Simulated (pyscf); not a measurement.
silanol (HO–SiH₃) + H₃Si–SH → H₃Si–S–SiH₃ + water (H₂O), a four-centre exchange (singlet surface; O–Si, H–S broken, S–Si, H–O formed). PySCF, gas phase, ωB97X-D3(BJ)/def2-SVP geometries. Energies in eV from the separated reactants.

Small-basis levels: PySCF, no dispersion term, spherical d functions. AM1 to PM7: differences of heats of formation from MOPAC, which are fitted to 298 K values and so differ in kind from electronic energies by zero-point and thermal terms. Cost: rough CPU time at the saddle relative to B3LYP/6-31G*, from one job on a shared machine.

| level | barrier | reaction energy | cost |
|---|---|---|---|
| HF/STO-3G | 2.19 | -0.01 | 0.03 |
| HF/6-31G* | [?] | +0.44 | 0.07 |
| MP2/6-31G* | [?] | +0.31 | 0.09 |
| SVWN5/6-31G* | 0.35 | +0.27 | 0.8 |
| BP86/6-31G* | 1.00 | +0.32 | 1 |
| B3LYP/3-21G | 0.39 | +0.73 | 0.7 |
| B3LYP/6-311+G** | 1.32 | +0.20 | 2 |
| PM3 | 1.25 | +0.44 | – |
| PM6 | 0.59 | +0.02 | – |
| ωB97M-D3(BJ)/def2-TZVP | [?] | +0.28 | – |

Task: Fill in the missing entries.

Result: 
- HF/6-31G*, barrier: 1.98
- MP2/6-31G*, barrier: 1.38
- ωB97M-D3(BJ)/def2-TZVP, barrier: 1.16

Against the last row the barrier runs from -0.81 (SVWN5/6-31G*) to +1.03 eV (HF/STO-3G). At B3LYP/3-21G this geometry lies under one side, so the entry may be no barrier of that level: it is a single point on another level's saddle. ωB97M-D3(BJ)/def2-TZVP has limits of its own. On the reactant side the descent ends in a complex (not fully relaxed), 0.20 eV under the separated species and 1.29 eV under the saddle at ωB97X-D3(BJ)/def2-TZVP. The same reactants have a lower exit, to H₃Si–O–SiH₃ + H₂S (barrier +0.91 eV at ωB97M-D3(BJ)/def2-TZVP, against +1.16 eV here). This is the saddle that the search found; another between the same sides may lie lower.
